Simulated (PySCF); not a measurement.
Gas-phase reaction: 4 Cl2 + 2 CH3Cl + C3H4 (allene) = 5 CH2Cl2

Computed with PySCF (xtb for GFN2) and rigid-rotor harmonic-oscillator thermochemistry at 1 bar. 'Table' is the NASA 1993 thermochemical table (part measured, part estimated). † marks an energy on the PBE0/def2-TZVP geometry and frequencies; other levels use their own. MP2 and CCSD(T) freeze the core. 6-31G* has spherical d functions here. All species are closed-shell singlets. MP2 isn't extrapolated to the basis-set limit; its ΔH°(298 K) is -590.4 kJ in def2-SVP and -567.9 kJ in def2-TZVPP. CCSD(T) isn't extrapolated to the basis-set limit; its ΔH°(298 K) is -528.5 kJ in def2-SVP and -512.8 kJ in def2-TZVPP. The harmonic model lacks anharmonicity and excited electronic states, which grow with temperature; levels with a mode under 35 cm⁻¹ are left out.

| level | ΔH°(298 K), kJ | minus table | ΔG°(600 K), kJ |
|---|---|---|---|
| table | -503.9 | - | -350.9 |
| BLYP/def2-TZVP† | -393.3 | 110.6 | -240.8 |
| CCSD(T)/def2-TZVPP† | -512.8 | -8.9 | -360.2 |
| GFN2-xTB | -300.1 | 203.8 | -150.1 |
| HF/6-31G* | -574.3 | -70.4 | -419.4 |
| HF/def2-TZVP† | -487.2 | 16.7 | -334.7 |
| MP2/def2-SVP† | -590.4 | -86.5 | -437.9 |
| MP2/def2-TZVPP† | -567.9 | -64.0 | -415.4 |
| PBE0/def2-QZVP† | -505.0 | -1.1 | -352.5 |
| PBE0/def2-TZVP | -512.1 | -8.2 | -359.6 |
| ωB97M-V/def2-TZVP† | -501.3 | 2.6 | -348.8 |
